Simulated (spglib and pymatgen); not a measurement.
Space group Cmcm (No. 63); a = 4.302 Å, b = 25.862 Å, c = 4.307 Å, α = β = γ = 90.00°

| atom | site | symmetry | x | y | z |
|---|---|---|---|---|---|
| Lu | 4c | m2m | 0.0000 | 0.1724 | 0.2500 |
| Te | 4c | m2m | 0.0000 | 0.0764 | 0.7500 |
| Te | 4c | m2m | 0.0000 | 0.5761 | 0.2500 |
| Te | 4c | m2m | 0.0000 | 0.2930 | 0.2500 |

The cell is strained by -3 % along [111]; perpendicular directions and fractional coordinates are kept.

Task: Which space group has the crystal after this change?

Result: Triclinic, point group -1 (order 2, from 8), Pearson symbol aP8. Sites in one of the equivalent settings:

Space group P-1 (No. 2); a = 4.2986 Å, b = 4.3033 Å, c = 12.7258 Å, α = 89.44°, β = 80.83°, γ = 89.91°

| atom | site | symmetry | x | y | z |
|---|---|---|---|---|---|
| Lu | 2i | 1 | 0.1724 | 0.2500 | 0.6551 |
| Te | 2i | 1 | 0.9236 | 0.2500 | 0.1528 |
| Te | 2i | 1 | 0.4239 | 0.7500 | 0.1523 |
| Te | 2i | 1 | 0.2930 | 0.2500 | 0.4140 |

Structure: Materials Project mp-1080689, relaxed with DFT. Worked out with spglib and pymatgen to 0.01 Å.
